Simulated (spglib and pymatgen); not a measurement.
NdEr₃ in P6₃/mmc

Space group P6₃/mmc (No. 194); a = b = 7.217 Å, c = 5.766 Å, α = β = 90.00°, γ = 120.00°

```
atom  site  symmetry       x       y       z
----  ----  --------  ------  ------  ------
Nd      2d      -6m2  0.6667  0.3333  0.2500
Er      6h       mm2  0.1643  0.3286  0.2500
```

Task: What layers does a cut along (100) meet, and what is the surface unit cell?

Result: Surface mesh 5.766 Å × 7.217 Å, angle 90.0°, area 41.61 Å². The stacking repeats (up to a lateral shift) every 6.250 Å. Layers (atoms within 0.1 Å grouped), per mesh:

```json
[
 {"layer": "1", "height (Å)": "0.01", "atoms": "Nd Er", "gap to next (Å)": "1.04"},
 {"layer": "2", "height (Å)": "1.06", "atoms": "Er2", "gap to next (Å)": "2.05"},
 {"layer": "3", "height (Å)": "3.11", "atoms": "Er2", "gap to next (Å)": "1.04"},
 {"layer": "4", "height (Å)": "4.15", "atoms": "Er Nd", "gap to next (Å)": "2.11"}
]
```

Coordinates from mp-1186305 of the Materials Project (computed, not measured). (spglib and pymatgen; tolerance 0.01 Å.)
